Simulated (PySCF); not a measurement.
## Worked example: oscillator strength and radiative lifetime

Al2(mu-Cl)2(H)4 (Al2Cl2H4), SMILES [Cl][AlH2].[AlH2][Cl] (of the two monomers; the molecule is their bridged dimer), neutral, multiplicity 1.

Geometry optimised at PBE0-D3(BJ)/def2-SVP. The isomer is the one that the SMILES or the coordinates give; other isomers of the formula were not compared.

TDDFT-ωB97X/def2-SVPD in PySCF puts the first singlet state with f over 0.02 at 8.42 eV (vertical), with the transition dipole (-1.289, 0.000, 0.000) in atomic units.

**Question.** Find the oscillator strength, the wavelength and the radiative lifetime that this transition would have in vacuum if emission retraced absorption.

**Answer.** 
|μ|² = 1.6615 au, so |μ| = 3.28 D. ΔE = 8.42/27.211 = 0.3094 hartree. f = (2/3) ΔE |μ|² = 0.343 (the program prints 0.342).
λ = 1239.84/8.42 = 147 nm; ν = 67912 cm⁻¹.
Einstein's coefficient A = 0.6670 ν² f s⁻¹ (ν in cm⁻¹) = 1.1e9 s⁻¹, so τ = 1/A = 0.95 ns. This state is S6; the lower singlets have f = 0.000, 0.000, 0.000, 0.010, 0.000. The figure is the radiative limit of this one transition; relaxation, internal conversion, crossing to triplets and a medium change what is measured.
